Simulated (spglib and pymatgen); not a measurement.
Space group Pnma (No. 62); a = 5.7373 Å, b = 7.7566 Å, c = 5.6029 Å, α = β = γ = 90.00°

```json
[
 {"atom": "Mn", "site": "4b", "symmetry": "-1", "x": "0.0000", "y": "0.0000", "z": "0.5000"},
 {"atom": "Bi", "site": "4c", "symmetry": ".m.", "x": "0.0446", "y": "0.2500", "z": "0.0065"},
 {"atom": "O", "site": "4c", "symmetry": ".m.", "x": "0.0348", "y": "0.7500", "z": "0.3959"},
 {"atom": "O", "site": "8d", "symmetry": "1", "x": "0.2887", "y": "0.0487", "z": "0.3250"}
]
```

Task: What layers does a cut along (100) meet, and what is the surface unit cell?

Result: Surface mesh 5.603 Å × 7.757 Å, angle 90.0°, area 43.46 Å². The stacking repeats (up to a lateral shift) every 5.737 Å. Layers (atoms within 0.1 Å grouped), per mesh:

| layer | height (Å) | atoms | gap to next (Å) |
|---|---|---|---|
| 1 | 0.00 | O2 | 0.44 |
| 2 | 0.44 | O2 | 0.98 |
| 3 | 1.43 | Bi O | 0.23 |
| 4 | 1.66 | Mn2 | 0.23 |
| 5 | 1.88 | O Bi | 0.98 |
| 6 | 2.87 | O2 | 0.44 |
| 7 | 3.31 | O2 | 0.98 |
| 8 | 4.30 | Bi O | 0.23 |
| 9 | 4.52 | Mn2 | 0.23 |
| 10 | 4.75 | O Bi | 0.98 |

Structure: Materials Project mp-1105271, relaxed with DFT. Worked out with spglib and pymatgen to 0.01 Å.
